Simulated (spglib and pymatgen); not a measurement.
Simulated powder pattern, Cu Kα1, λ = 1.54056 Å (kinematic, ideal powder, no thermal factors, no anomalous dispersion; the 14 strongest lines at most, above 1 %, up to 2θ = 90°):

```tsv
2θ (°)	I/Imax (%)
30.55	25
30.74	100
32.50	14
37.14	53
42.10	14
45.20	12
48.82	13
50.16	17
53.53	18
56.89	11
59.88	10
63.01	25
64.04	7.9
81.91	7.2
```

### Question
Pick the candidate that matches the pattern.
A) Nd2Ni2Sn, Immm (No. 71), a = 4.3513 Å, b = 5.7098 Å, c = 8.5682 Å, α = β = γ = 90.00°
B) BaSn3Au, I4mm (No. 107), a = b = 5.0704 Å, c = 11.2106 Å, α = β = γ = 90.00°
C) Y2Ni2Sn, Immm (No. 71), a = 4.2715 Å, b = 5.5957 Å, c = 8.2928 Å, α = β = γ = 90.00°
D) BaNiSn3, I4mm (No. 107), a = b = 4.8380 Å, c = 11.0111 Å, α = β = γ = 90.00°

### Answer
D, BaNiSn3, I4mm (No. 107), a = b = 4.8380 Å, c = 11.0111 Å, α = β = γ = 90.00°

Other candidates: Y2Ni2Sn, DFT-relaxed, Materials Project mp-1068331; BaSn3Au, DFT-relaxed, Materials Project mp-1068048; Nd2Ni2Sn, DFT-relaxed, Materials Project mp-1207129.

Structure: Materials Project mp-11879, relaxed with DFT. Worked out with spglib and pymatgen to 0.01 Å.
